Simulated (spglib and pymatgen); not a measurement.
## CsErZnSe₃ structure problem

CsErZnSe3: orthorhombic, a = 4.1604 Å, b = 16.2907 Å, c = 10.9473 Å, α = 90.00°, β = 90.00°, γ = 90.00°.

Problem. Compute d for (031) and (0 2 -1) and their interplanar angle.

Solution. d(031) = 4.865 Å, d(0 2 -1) = 6.535 Å, angle between normals 63.0°; both lie in the zone [-1 0 0].

Problem. Compute d for (201) and (213) and their interplanar angle.

Solution. d(201) = 2.044 Å, d(213) = 1.796 Å, angle between normals 19.9°; both lie in the zone [-1 -4 2].

Problem. Give the spacings of the planes (001) and (011) and the angle between them.

Solution. d(001) = 10.947 Å, d(011) = 9.086 Å, angle between normals 33.9°; both lie in the zone [-1 0 0].

Structure: Materials Project mp-7155, relaxed with DFT. By spglib and pymatgen, symprec 0.01 Å.
